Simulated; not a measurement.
Cartesian coordinates (Å):
SMILES: C(I)(F)(F)F
```xyz
5

F     -0.6254     1.1892    -0.3702
C     -0.1543    -0.0006     0.0005
F     -0.6147    -0.2761     1.2200
F     -0.6183    -0.9206    -0.8441
I      2.0127     0.0081    -0.0061
```
Charge 0, multiplicity 1.

The numbers are results of frozen-core CCSD(T)/def2-TZVPP // B3LYP-D3(BJ)/def2-TZVP, not measurements.

```yaml
HF energy: -632.98125 Ha
MP2 correlation energy: -1.39859 Ha
```

Task: Estimate the CCSD correlation energy, the (T) correction, the total energy and the T1 diagnostic.

Result: 
The CCSD correlation energy is -1.37012 Ha. The (T) correction comes out as -0.04061 Ha and the CCSD(T) total energy is -634.39198 Ha. The T1 diagnostic comes out as 0.011.
